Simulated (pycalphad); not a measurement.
Computed with pycalphad from the COST 507 light-alloy database (1999), at 1 atm. The database dates from 1999; later assessments differ in places, in temperatures and in the compounds included. Amounts are mole fractions of atoms. Kinetics are ignored, which matters at the lower temperatures.

Give the equilibrium state of W-33.9Al (at.%) at 600 K.


```
T = 600.00 K, P = 101325 Pa, N = 1 mol of atoms
G = -26108 J/mol, H = 2987 J/mol, S = 48.49 J/(mol K)  (SER reference)
chemical potentials (J/mol): W -22642, Al -32868
phase             fraction       x(W)      x(Al)
BCC_A2              0.6014     0.9666     0.0334
AL4W                0.3986     0.2000     0.8000
```

Give the equilibrium state of W-33.9Al (at.%) at 1850 K.

BCC_A2, fraction 0.585, with 10.6 Al at.%; AL2W, fraction 0.415, with 66.7 Al at.%.

Database names, with the compositions (at.%) that they take in these runs: AL2W: Al 67 W 33; AL4W: Al 80 W 20. BCC_A2 is bcc.
